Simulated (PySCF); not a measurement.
Gas-phase reaction: 4 C₃H₄ (propyne) + C₄H₈ (cyclic) → 4 C₄H₆ (butadiene)

Computed with PySCF and rigid-rotor harmonic-oscillator thermochemistry at 1 bar. Table values come from the NASA 1993 polynomials. † marks an energy on the PBE0/def2-TZVP geometry and frequencies. MP2 freezes the core. All species are closed-shell singlets. MP2 isn't extrapolated to the basis-set limit. The table's entry may be an old estimate for C₄H₈ (cyclic) (not checked at source).

LDA/def2-TZVP† gives ΔH°(298 K) = -373.2 kJ.

**Question.** What does MP2/def2-SVP† give, and where does the table lie?

**Answer.** MP2/def2-SVP†: -277.7 kJ. Table: -326.4 kJ.
